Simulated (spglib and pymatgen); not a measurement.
**BaPr(CoO3)2: one structure**

```cif
data_BaCo2O6Pr
_chemical_formula_sum 'Ba1 Pr1 Co2 O6'
_space_group_name_H-M_alt 'P4/mmm'
_space_group_IT_number 123
_space_group_name_Hall '-P 4 2'
_cell_length_a 3.98565
_cell_length_b 3.98565
_cell_length_c 7.60487
_cell_angle_alpha 90.000
_cell_angle_beta 90.000
_cell_angle_gamma 90.000
loop_
_atom_site_label
_atom_site_type_symbol
_atom_site_symmetry_multiplicity
_atom_site_Wyckoff_symbol
_atom_site_fract_x
_atom_site_fract_y
_atom_site_fract_z
_atom_site_occupancy
Ba1 Ba 1 a 0.00000 0.00000 0.00000 1
Pr1 Pr 1 b 0.00000 0.00000 0.50000 1
Co1 Co 2 h 0.50000 0.50000 0.25349 1
O1 O 4 i 0.00000 0.50000 0.27354 1
O2 O 1 c 0.50000 0.50000 0.00000 1
O3 O 1 d 0.50000 0.50000 0.50000 1
```

Which lines does a powder of this crystal give with neutron radiation (λ = 1.5401 Å)?

Simulated powder pattern, neutron, λ = 1.5401 Å (kinematic, ideal powder, no thermal factors, coherent scattering alone; the 30 strongest lines at most, above 1 %, up to 2θ = 90°):

| 2θ (°) | d (Å) | I/Imax (%) | hkl |
|---|---|---|---|
| 11.62 | 7.605 | 1.7 | (001) |
| 22.28 | 3.986 | 4.8 | (100) |
| 23.37 | 3.802 | 1.6 | (002) |
| 33.88 | 2.643 | 1.3 | (111) |
| 35.37 | 2.535 | 2.4 | (003) |
| 39.77 | 2.264 | 100 | (112) |
| 45.46 | 1.993 | 65 | (200) |
| 47.79 | 1.901 | 25 | (004) |
| 48.23 | 1.885 | 4.0 | (113) |
| 51.19 | 1.782 | 2.1 | (210) |
| 51.73 | 1.765 | 1.5 | (202) |
| 53.33 | 1.716 | 2.0 | (104) |
| 58.49 | 1.576 | 1.7 | (114) |
| 58.88 | 1.567 | 4.1 | (203) |
| 60.83 | 1.521 | 2.0 | (005) |
| 66.25 | 1.409 | 36 | (220) |
| 68.08 | 1.376 | 59 | (204) |
| 70.24 | 1.338 | 6.6 | (115) |
| 72.63 | 1.300 | 2.5 | (214) |
| 77.40 | 1.232 | 2.8 | (223) |
| 79.12 | 1.209 | 5.8 | (205) |
| 80.13 | 1.196 | 69 | (312) |
| 83.54 | 1.156 | 21 | (116) |
| 85.72 | 1.132 | 45 | (224) |
| 86.05 | 1.129 | 3.6 | (313) |
| 88.31 | 1.105 | 1.0 | (320) |

Structure: Materials Project mp-22751, relaxed with DFT. Analysis: spglib and pymatgen, 0.01 Å.
